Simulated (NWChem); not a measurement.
Species: CH$_{2}$Cl$_{2}$GeO; SMILES [GeH]([Cl])([CH]=O)[Cl]

```xyz
7

O      0.0544    -2.8449     0.0000
C      0.6416    -1.7899     0.0000
Ge    -0.3803    -0.0383     0.0000
Cl     0.2363     1.0774    -1.7664
Cl     0.2363     1.0774     1.7664
H      1.7719    -1.7143     0.0000
H     -1.9207    -0.1929     0.0000
```
Atoms are numbered in this order, from 1.

All runs: NWChem. Pople sets run with spherical d functions. Coordinates come from a PBE-D3(BJ)/def2-SVP optimisation. Total energies compare along this basis series because the functional is fixed.

| level | basis functions | energy (Ha) | highest occupied level (eV) | orbital gap (eV) | dipole (D) | relative time |
|---|---|---|---|---|---|---|
| PBE0/STO-3G | 48 | -3075.9265 | -5.14 | 5.86 | 1.95 | 1 |
| PBE0/3-21G | 70 | -3096.1858 | -7.76 | 5.33 | 1.39 | 1 |
| PBE0/6-31G* | 100 | -3110.9782 | -7.74 | 5.44 | 0.65 | 6 |
| PBE0/6-311G** | 144 | -3111.3153 | -7.86 | 5.40 | 0.63 | 7 |

Relative times are rough (shared machine, one core).
